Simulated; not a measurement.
Vertical ionisation energy (eV) of eight silicon and germanium compounds: PBE beside PBE0, computed with an electronic-structure code for isolated molecules in the bases named; differences from unrounded values. The eight are the first of their class met in an unordered collection, after screening for sound electronic states; none was chosen by its value. Functionals give these values as differences of separate SCF runs (ΔSCF), EOM-CCSD as a root; each molecule has one DFT geometry for both levels.

```
molecule                                                                                                          basis   PBE0    PBE  difference
------------------------------------------------------------------------------------------------------------  ---------  -----  -----  ----------
Ge(F)3(SiH3) (F₃GeH₃Si), SMILES [F][Ge]([F])([F])[SiH3]                                                       def2-SVPD  12.03  11.55       -0.48
ethenyl(ethynyl)silane (C4H6Si), SMILES [SiH2](C#C)C=C                                                        def2-SVPD   9.92   9.59       -0.33
CH₄BrFSi, SMILES C[SiH](F)Br                                                                                  def2-SVPD  10.79  10.41       -0.37
C₄H₁₃NSi, SMILES C(C)N[C@@H]([SiH3])C                                                                         def2-SVPD   8.29   8.14       -0.15
C2H3ClO2Si, SMILES Cl[SiH]1OC=CO1                                                                             def2-SVPD   8.87   8.72       -0.15
SiCl2Br2, SMILES Cl[Si](Cl)(Br)Br                                                                             def2-SVPD  10.86  10.33       -0.52
CH₈O₃Si₂, SMILES C[Si](O)(O)[SiH2]O                                                                           def2-SVPD   9.71   9.34       -0.37
Si(OMe)2 (C2H6O2Si), SMILES CO[Si]OC (connectivity only; charge and spin as stated), neutral, multiplicity 1  def2-SVPD   9.17   9.00       -0.17
```

PBE lies below PBE0 in 8 and above it in 0 of the eight; the mean signed difference is -0.32 and the largest -0.52 eV.
